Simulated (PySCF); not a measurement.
SMILES C(SC)[SiH2]C(OC)=O (C4H10O2SSi), GFN2-xTB optimised geometry.

```
18

C      2.86    -1.63    -0.84
O      1.44    -1.48    -0.76
C      0.98    -0.48     0.00
O      1.70     0.28     0.60
Si    -0.93    -0.48     0.00
C     -1.50     1.33     0.00
S     -3.32     1.50    -0.01
C     -3.69     1.04     1.71
H      3.32    -0.70    -1.17
H      3.26    -1.90     0.13
H      3.04    -2.42    -1.57
H     -1.36    -1.16     1.23
H     -1.41    -1.19    -1.18
H     -1.12     1.90     0.85
H     -1.18     1.85    -0.91
H     -3.10     1.67     2.38
H     -3.47    -0.01     1.87
H     -4.75     1.23     1.86
```

Density from PBE0/def2-SVP in PySCF 2.14.0 at that geometry.

Minimum of the electron density along straight lines between bonded atoms, close to the bond critical point (lines longer than 1.1 times the sum of covalent radii, or with two minima, are not listed):

```json
[
 {"bond": "C1–O2", "length / Å": "1.426", "ρ at the minimum / e bohr⁻³": "0.243", "∇²ρ there / e bohr⁻⁵": "-0.33", "position (fraction from the first atom)": "0.34"},
 {"bond": "O2–C3", "length / Å": "1.336", "ρ at the minimum / e bohr⁻³": "0.302", "∇²ρ there / e bohr⁻⁵": "-0.24", "position (fraction from the first atom)": "0.67"},
 {"bond": "C3–O4", "length / Å": "1.207", "ρ at the minimum / e bohr⁻³": "0.414", "∇²ρ there / e bohr⁻⁵": "0.33", "position (fraction from the first atom)": "0.33"},
 {"bond": "C3–Si5", "length / Å": "1.915", "ρ at the minimum / e bohr⁻³": "0.110", "∇²ρ there / e bohr⁻⁵": "0.31", "position (fraction from the first atom)": "0.62"},
 {"bond": "Si5–C6", "length / Å": "1.903", "ρ at the minimum / e bohr⁻³": "0.111", "∇²ρ there / e bohr⁻⁵": "0.30", "position (fraction from the first atom)": "0.38"},
 {"bond": "C6–S7", "length / Å": "1.826", "ρ at the minimum / e bohr⁻³": "0.175", "∇²ρ there / e bohr⁻⁵": "-0.29", "position (fraction from the first atom)": "0.46"},
 {"bond": "S7–C8", "length / Å": "1.812", "ρ at the minimum / e bohr⁻³": "0.182", "∇²ρ there / e bohr⁻⁵": "-0.33", "position (fraction from the first atom)": "0.54"},
 {"bond": "C1–H9", "length / Å": "1.091", "ρ at the minimum / e bohr⁻³": "0.283", "∇²ρ there / e bohr⁻⁵": "-1.09", "position (fraction from the first atom)": "0.64"},
 {"bond": "C1–H10", "length / Å": "1.091", "ρ at the minimum / e bohr⁻³": "0.282", "∇²ρ there / e bohr⁻⁵": "-1.09", "position (fraction from the first atom)": "0.64"},
 {"bond": "C1–H11", "length / Å": "1.086", "ρ at the minimum / e bohr⁻³": "0.286", "∇²ρ there / e bohr⁻⁵": "-1.12", "position (fraction from the first atom)": "0.64"},
 {"bond": "Si5–H12", "length / Å": "1.468", "ρ at the minimum / e bohr⁻³": "0.117", "∇²ρ there / e bohr⁻⁵": "0.31", "position (fraction from the first atom)": "0.49"},
 {"bond": "Si5–H13", "length / Å": "1.460", "ρ at the minimum / e bohr⁻³": "0.119", "∇²ρ there / e bohr⁻⁵": "0.33", "position (fraction from the first atom)": "0.49"},
 {"bond": "C6–H14", "length / Å": "1.090", "ρ at the minimum / e bohr⁻³": "0.274", "∇²ρ there / e bohr⁻⁵": "-1.01", "position (fraction from the first atom)": "0.64"},
 {"bond": "C6–H15", "length / Å": "1.090", "ρ at the minimum / e bohr⁻³": "0.274", "∇²ρ there / e bohr⁻⁵": "-1.00", "position (fraction from the first atom)": "0.64"},
 {"bond": "C8–H16", "length / Å": "1.086", "ρ at the minimum / e bohr⁻³": "0.279", "∇²ρ there / e bohr⁻⁵": "-1.05", "position (fraction from the first atom)": "0.64"},
 {"bond": "C8–H17", "length / Å": "1.086", "ρ at the minimum / e bohr⁻³": "0.280", "∇²ρ there / e bohr⁻⁵": "-1.05", "position (fraction from the first atom)": "0.64"},
 {"bond": "C8–H18", "length / Å": "1.085", "ρ at the minimum / e bohr⁻³": "0.279", "∇²ρ there / e bohr⁻⁵": "-1.05", "position (fraction from the first atom)": "0.64"}
]
```
